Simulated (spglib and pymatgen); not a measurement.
Space group I-4m2 (No. 119); a = b = 7.019 Å, c = 6.117 Å, α = β = γ = 90.00°

```json
[
 {"atom": "Tb", "site": "2d", "symmetry": "-4m2", "x": "0.5000", "y": "0.0000", "z": "0.2500"},
 {"atom": "Gd", "site": "2a", "symmetry": "-4m2", "x": "0.0000", "y": "0.0000", "z": "0.0000"},
 {"atom": "P", "site": "2c", "symmetry": "-4m2", "x": "0.0000", "y": "0.5000", "z": "0.2500"},
 {"atom": "P", "site": "2b", "symmetry": "-4m2", "x": "0.0000", "y": "0.0000", "z": "0.5000"},
 {"atom": "O", "site": "8i", "symmetry": ".m.", "x": "0.0000", "y": "0.3272", "z": "0.0911"},
 {"atom": "O", "site": "8i", "symmetry": ".m.", "x": "0.1744", "y": "0.0000", "z": "0.3427"}
]
```

Q: List the strongest reflections for Mo Kα radiation (λ = 0.71073 Å).

A: Simulated powder pattern, Mo Kα, λ = 0.71073 Å (kinematic, ideal powder, no thermal factors, no anomalous dispersion; the 30 strongest lines at most, above 1 %, up to 2θ = 45°):

| 2θ (°) | d (Å) | I/Imax (%) | hkl |
|---|---|---|---|
| 8.84 | 4.612 | 54 | (101) |
| 11.62 | 3.510 | 100 | (200) |
| 14.62 | 2.793 | 26 | (211) |
| 15.69 | 2.604 | 70 | (112) |
| 16.47 | 2.482 | 23 | (220) |
| 18.72 | 2.185 | 23 | (301) |
| 20.91 | 1.958 | 15 | (103) |
| 22.09 | 1.855 | 25 | (321) |
| 22.82 | 1.796 | 62 | (312) |
| 23.37 | 1.755 | 17 | (400) |
| 23.99 | 1.710 | 12 | (213) |
| 25.03 | 1.640 | 7.5 | (411) |
| 26.17 | 1.569 | 15 | (420) |
| 28.27 | 1.455 | 19 | (332) |
| 29.37 | 1.402 | 13 | (204) |
| 30.11 | 1.368 | 12 | (431)+(501) |
| 31.56 | 1.307 | 5.7 | (413) |
| 31.68 | 1.302 | 13 | (224) |
| 32.89 | 1.255 | 17 | (512) |
| 35.37 | 1.170 | 5.9 | (600) |
| 35.80 | 1.156 | 4.8 | (503)+(433) |
| 35.91 | 1.153 | 6.6 | (404) |
| 36.33 | 1.140 | 4.6 | (215) |
| 36.99 | 1.120 | 14 | (532) |
| 37.35 | 1.110 | 7.0 | (620) |
| 37.86 | 1.095 | 14 | (424) |
| 41.69 | 0.999 | 5.3 | (116) |
| 42.83 | 0.973 | 4.6 | (640) |
| 43.28 | 0.964 | 4.3 | (444) |
| 44.22 | 0.944 | 10 | (712)+(552) |

Structure: Materials Project mp-1217539, relaxed with DFT. Worked out with spglib and pymatgen to 0.01 Å.
